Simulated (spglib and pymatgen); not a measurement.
## Y₂Si₂Rh in C2/m

Space group C2/m (No. 12); a = 10.6277 Å, b = 4.1978 Å, c = 10.0714 Å, α = γ = 90.00°, β = 119.07°

```csv
atom,site,symmetry,x,y,z
Y,4i,m,0.0032,0.0000,0.6775
Y,4i,m,0.1861,0.0000,0.1046
Si,4i,m,0.3576,0.0000,0.4350
Si,4i,m,0.4938,0.0000,0.1228
Rh,4i,m,0.2715,0.0000,0.6209
```

Task: Expand the sites to the full conventional cell.

Result: 20 atoms, in fractional coordinates:

```
atom       x       y       z
----  ------  ------  ------
Y     0.0032  0.0000  0.6775
Y     0.4968  0.5000  0.3225
Y     0.5032  0.5000  0.6775
Y     0.9968  0.0000  0.3225
Y     0.1861  0.0000  0.1046
Y     0.3139  0.5000  0.8954
Y     0.6861  0.5000  0.1046
Y     0.8139  0.0000  0.8954
Si    0.1424  0.5000  0.5650
Si    0.3576  0.0000  0.4350
Si    0.6424  0.0000  0.5650
Si    0.8576  0.5000  0.4350
Si    0.0062  0.5000  0.8772
Si    0.4938  0.0000  0.1228
Si    0.5062  0.0000  0.8772
Si    0.9938  0.5000  0.1228
Rh    0.2285  0.5000  0.3791
Rh    0.2715  0.0000  0.6209
Rh    0.7285  0.0000  0.3791
Rh    0.7715  0.5000  0.6209
```

The structure is the DFT-relaxed one (GGA, GGA+U or r2SCAN) of Materials Project entry mp-31011. Worked out with spglib and pymatgen to 0.01 Å.
